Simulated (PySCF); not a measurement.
Gas-phase reaction: 2 AlCl3.H2O + 3 AlCl ⇌ Al2O2 + 3 AlCl3 + 2 H2

Computed with PySCF (xtb for GFN2) and rigid-rotor harmonic-oscillator thermochemistry at 1 bar. S°(298 K) at PBE0/def2-TZVP differs from the NASA 1993 table for Al2O2 (-11 J/mol/K); whether the harmonic model or the table's entry is off was not settled. † marks an energy on the PBE0/def2-TZVP geometry and frequencies; other levels use their own. MP2 freezes the core. 6-31G* has spherical d functions here. All species are closed-shell singlets. B3LYP is the form with VWN-RPA correlation. Adducts (AlCl3.H2O) have no counterpoise correction, and HF, PBE, BLYP, B3LYP and PBE0 lack dispersion. AlCl3.H2O: computed as isolated molecules; such fragments, hydroxides, amides, oligomers or adducts are transient or little studied in the gas. MP2 isn't extrapolated to the basis-set limit; its ΔH°(298 K) is -90.8 kJ in def2-SVP and -145.6 kJ in def2-TZVPP. The harmonic model lacks anharmonicity and excited electronic states, which grow with temperature; levels with a mode under 35 cm⁻¹ are left out. Strong static correlation: Al2O2. Soft modes under 120 cm⁻¹ make the harmonic entropy rough for AlCl3.H2O.

```json
[
 {"level": "B3LYP/6-31G*", "ΔE electronic, kJ": "-18", "ΔH°(298 K), kJ": "-67", "ΔS°(298 K), J/K": "37", "ΔG°(1600 K), kJ": "-132"},
 {"level": "GFN2-xTB", "ΔE electronic, kJ": "-386", "ΔH°(298 K), kJ": "-432", "ΔS°(298 K), J/K": "-1", "ΔG°(1600 K), kJ": "-427"},
 {"level": "HF/def2-TZVP†", "ΔE electronic, kJ": "104", "ΔH°(298 K), kJ": "54", "ΔS°(298 K), J/K": "33", "ΔG°(1600 K), kJ": "-3"},
 {"level": "M06-2X/def2-TZVP†", "ΔE electronic, kJ": "7", "ΔH°(298 K), kJ": "-44", "ΔS°(298 K), J/K": "33", "ΔG°(1600 K), kJ": "-100"},
 {"level": "MP2/def2-SVP†", "ΔE electronic, kJ": "-40", "ΔH°(298 K), kJ": "-91", "ΔS°(298 K), J/K": "33", "ΔG°(1600 K), kJ": "-147"},
 {"level": "MP2/def2-TZVPP†", "ΔE electronic, kJ": "-95", "ΔH°(298 K), kJ": "-146", "ΔS°(298 K), J/K": "33", "ΔG°(1600 K), kJ": "-202"},
 {"level": "PBE/def2-TZVP†", "ΔE electronic, kJ": "-68", "ΔH°(298 K), kJ": "-118", "ΔS°(298 K), J/K": "33", "ΔG°(1600 K), kJ": "-175"},
 {"level": "PBE0/def2-SVP†", "ΔE electronic, kJ": "48", "ΔH°(298 K), kJ": "-3", "ΔS°(298 K), J/K": "33", "ΔG°(1600 K), kJ": "-59"},
 {"level": "PBE0/def2-TZVP", "ΔE electronic, kJ": "-20", "ΔH°(298 K), kJ": "-70", "ΔS°(298 K), J/K": "33", "ΔG°(1600 K), kJ": "-127"},
 {"level": "r2SCAN/def2-TZVP†", "ΔE electronic, kJ": "-106", "ΔH°(298 K), kJ": "-156", "ΔS°(298 K), J/K": "33", "ΔG°(1600 K), kJ": "-213"},
 {"level": "ωB97M-V/def2-TZVP†", "ΔE electronic, kJ": "23", "ΔH°(298 K), kJ": "-28", "ΔS°(298 K), J/K": "33", "ΔG°(1600 K), kJ": "-85"}
]
```
ΔH° is lowest at GFN2-xTB and highest at HF/def2-TZVP†. No reference value is set beside these.
